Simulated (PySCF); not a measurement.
Gas-phase reaction: 3 Ge3H8 + 2 HCl ⇌ GeH2Cl2 + 4 Ge2H6

Energies from PySCF, thermal terms from the rigid-rotor harmonic-oscillator model, ideal gas at 1 bar. † marks an energy on the PBE0/def2-TZVP geometry and frequencies; other levels use their own. All species are closed-shell singlets. Ge: all electrons, no relativistic terms.

PBE/def2-TZVP† gives ΔH°(298 K) = -66 kJ.

Task: What do r2SCAN/def2-TZVP†, HF/def2-TZVP†, PBE/def2-SVP give?

Result: r2SCAN/def2-TZVP†: -76 kJ; HF/def2-TZVP†: -116 kJ; PBE/def2-SVP: -78 kJ. For scale, ΔH°(298 K) is -66 kJ at this level, -78 kJ at ωB97M-V/def2-TZVP†, and runs from -119 to -58 kJ over the 18 levels computed.
